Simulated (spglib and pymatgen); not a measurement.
Simulated powder pattern, Cu Kα1, λ = 1.54056 Å (kinematic, ideal powder, no thermal factors, no anomalous dispersion; the 14 strongest lines at most, above 1 %, up to 2θ = 90°):

```
2θ (°)  I/Imax (%)
------  ----------
22.84          100
29.06           13
30.77           41
34.13          5.8
34.19           24
38.67           10
46.65           23
47.94           17
50.21          9.8
54.72          7.4
64.10           11
67.15          6.0
69.00          6.6
80.33          6.0
```

Question: Pick the candidate that matches the pattern.
A. NaPH3NO3, P6₃ (No. 173), a = b = 5.8063 Å, c = 6.1410 Å, α = β = 90.00°, γ = 120.00°
B. CuPH6NO5, Pmn2₁ (No. 31), a = 5.7609 Å, b = 8.7854 Å, c = 4.8416 Å, α = β = γ = 90.00°
C. NaFe2P2HO8, P-1 (No. 2), a = 5.2554 Å, b = 8.9145 Å, c = 9.0291 Å, α = 94.88°, β = 100.37°, γ = 104.85°
D. Na2Ni3P2H2O10, C2/m (No. 12), a = 14.4784 Å, b = 5.7428 Å, c = 4.9851 Å, α = γ = 90.00°, β = 103.93°

Answer: A, NaPH3NO3, P6₃ (No. 173), a = b = 5.8063 Å, c = 6.1410 Å, α = β = 90.00°, γ = 120.00°

Other candidates: Na2Ni3P2H2O10, DFT-relaxed, Materials Project mp-1190479; NaFe2P2HO8, DFT-relaxed, Materials Project mp-1193301; CuPH6NO5, DFT-relaxed, Materials Project mp-510292.

The structure is the DFT-relaxed one (GGA, GGA+U or r2SCAN) of Materials Project entry mp-632684. Analysis: spglib and pymatgen, 0.01 Å.
